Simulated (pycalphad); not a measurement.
All values are pycalphad results on the COST 507 light-alloy database (1999) (1 atm), not direct measurements. These are 1990s assessments: newer ones move some temperatures and phases. Phase fractions are per mole of atoms.

Problem. Give the equilibrium state of Cu-24.6Mg (at.%) at 650 K.

Solution. 
```
T = 650.00 K, P = 101325 Pa, N = 1 mol of atoms
G = -34007 J/mol, H = 1149 J/mol, S = 54.09 J/(mol K)  (SER reference)
chemical potentials (J/mol): Cu -25654, Mg -59610
phase             fraction      x(Cu)      x(Mg)
LAVES_C15           0.7263     0.6724     0.3276
FCC_A1              0.2737     0.9704     0.0296
```

Problem. Give the equilibrium state of Cu-24.6Mg (at.%) at 1000 K.

Solution. liquid, fraction 0.652, with 21.0 Mg at.%; LAVES_C15, fraction 0.348, with 31.3 Mg at.%.

Database names, with the compositions (at.%) that they take in these runs: LAVES_C15: Cu 67-69 Mg 31-33. FCC_A1 is fcc.
